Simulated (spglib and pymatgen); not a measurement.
## Ni9BiTeS8 structure problem

A powder of Ni$_{9}$BiTeS$_{8}$ is tetragonal.

Simulated powder pattern, Co Kα, λ = 1.79026 Å (kinematic, ideal powder, no thermal factors, no anomalous dispersion; the 18 strongest lines at most, above 1 %, up to 2θ = 90°):

| 2θ (°) | I/Imax (%) |
|---|---|
| 23.91 | 47 |
| 28.33 | 57 |
| 31.75 | 84 |
| 37.40 | 100 |
| 41.70 | 31 |
| 44.22 | 80 |
| 45.52 | 73 |
| 57.52 | 67 |
| 58.60 | 33 |
| 59.53 | 72 |
| 61.50 | 16 |
| 62.54 | 48 |
| 64.20 | 14 |
| 69.67 | 16 |
| 79.76 | 19 |
| 83.91 | 13 |
| 85.64 | 16 |
| 88.39 | 15 |

**Question.** Index the lines and give the lattice centring and cell parameters.

**Answer.** Centring P, a = 7.3167 Å, b = 7.3167 Å, c = 5.3556 Å, α = 90.00°, β = 90.00°, γ = 90.00°. Lines: 23.91° (101), 28.33° (200), 31.75° (210), 37.40° (211), 41.70° (102), 44.22° (112), 45.52° (310), 57.52° (222), 58.60° (400), 59.53° (302), 61.50° (312), 62.54° (330), 64.20° (411), 69.67° (213), 79.76° (422), 83.91° (004), 85.64° (521), 88.39° (432)+(502). The structure behind the pattern has space group P4/mmm (No. 123); the lines alone need not fix it.

Coordinates from mp-1189904 of the Materials Project (computed, not measured). Worked out with spglib and pymatgen to 0.01 Å.
